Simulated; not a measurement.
Eight cases of atomisation energy of first-row species (electronic energies, kJ/mol), geometries: B3LYP-D3(BJ)/def2-TZVP. Functionals by the program in def2-TZVPD; columns hold the difference against the high level (AFQMC by cisd_afqmc): A = CCSD(T)/CBS(cc-pVQZ,cc-pV5Z) + [CCSDT(Q) - CCSD(T)]/cc-pVDZ + core + X2C; B = CCSD(T)/CBS(cc-pVQZ,cc-pV5Z) + [CCSDT(Q) - CCSD(T)]/cc-pVTZ + [CCSDTQ - CCSDT(Q)]/cc-pVDZ + core + X2C; C = CCSD(T)/CBS(cc-pVQZ,cc-pV5Z) + [CCSDT(Q) - CCSD(T)]/cc-pVTZ + core + X2C; D = CCSD(T)/CBS(cc-pVTZ,cc-pVQZ) + [CCSDT(Q) - CCSD(T)]/cc-pVDZ + core + X2C. The cases were drawn at random from those of this class that have a high level and all functionals, leaving out states under which another spin lies or may lie. Left out are anions, K, Ca, elements past Kr, ionisation of Li, Na and Mg, pi-pi* triplets of linear molecules and other triplets made from a closed-shell parent. Runs that doubt their state, and full CI more than 15 mEh from coupled cluster, are set aside; a case stays where another high level and all functionals remain. AFQMC serves as high level only in triple zeta or larger, with a steady walk, a bar under 0.8 kcal/mol and agreement with other high levels or trials where they ran; where none ran, an unstable determinant or (outside 3d species) a high T1 diagnostic also bars it, so strongly correlated cases are thinned. No case was kept or dropped by the size of a functional's miss. Each difference is the functional minus the high level; affinities count positive where energy is released, gaps as the second state minus the first. Radicals and triplets start from unrestricted determinants; spin-orbit coupling is neglected. CBS(X,Y): correlation extrapolated as X^-3, Hartree-Fock from the larger set (Q,5: extrapolated as (X+1)exp(-9√X)). A bracket is a step between two methods taken in the basis named. The functionals are non-relativistic, so their misses hold any scalar relativity. Double hybrids freeze cores in their MP2 part. 'core' is core correlation in cc-pwCVTZ, 'X2C' scalar relativity in cc-pVTZ-DK, both at CCSD(T). Where a partner has so few electrons that a lower coupled-cluster level is exact, that level stands in. The UHF reference of C3H5 ([CH]=CC, doublet) is spin-contaminated (<S^2> up to 0.18 over the pure value in the sets run). The UHF reference of C2H ([C]#C, doublet) is spin-contaminated (<S^2> up to 0.36 over the pure value in the sets run). The UHF reference of C3H2N (C=[C]C#N, doublet) is spin-contaminated (<S^2> up to 0.63 over the pure value in the sets run).

```csv
case,level,value,PBE,B2PLYP,CAM-B3LYP
"CH2NO (SMILES N[C]=O, doublet)",A,1958.6,115.1,-7.8,22.9
"C3H5 (SMILES [CH]=CC, doublet)",D,3110.9,64.6,-37.0,4.0
"HO2 (SMILES [O]O, doublet)",B,734.0,79.0,-12.5,9.6
"HBOF (SMILES O[B]F, doublet)",C,1617.5,57.4,-9.6,12.6
C2H2O (SMILES C=C=O),A,2232.3,100.3,-13.0,4.0
C4H8 (SMILES C=CCC),D,4840.6,57.2,-66.3,-7.6
"C2H (SMILES C#[C], doublet)",B,1111.7,45.4,-17.2,-15.0
"C3H2N (SMILES C=[C]C#N, doublet)",D,2714.5,157.5,-9.7,13.2
```

Over these rows, PBE: mean +84.6, mean absolute 84.6, median absolute 71.8, largest +157.5; B2PLYP: mean -21.6, mean absolute 21.6, median absolute 12.8, largest -66.3; CAM-B3LYP: mean +5.5, mean absolute 11.1, median absolute 11.1, largest +22.9 kJ/mol. PBE lies above in 8 and below in 0 of the eight.
